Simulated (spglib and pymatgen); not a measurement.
AgI in P4/nmm

Space group P4/nmm, origin choice 1 (No. 129); a = b = 4.4714 Å, c = 6.6454 Å, α = β = γ = 90.00°

```json
[
 {"atom": "Ag", "site": "2a", "symmetry": "-4m2", "x": "0.0000", "y": "0.0000", "z": "0.0000"},
 {"atom": "I", "site": "2c", "symmetry": "4mm", "x": "0.5000", "y": "0.0000", "z": "0.2792"}
]
```

Task: Expand the sites to the full conventional cell.

Result: 4 atoms, in fractional coordinates:

```csv
atom,x,y,z
Ag,0.0000,0.0000,0.0000
Ag,0.5000,0.5000,0.0000
I,0.0000,0.5000,0.7208
I,0.5000,0.0000,0.2792
```

The structure is the DFT-relaxed one (GGA, GGA+U or r2SCAN) of Materials Project entry mp-567809. Analysis: spglib and pymatgen, 0.01 Å.
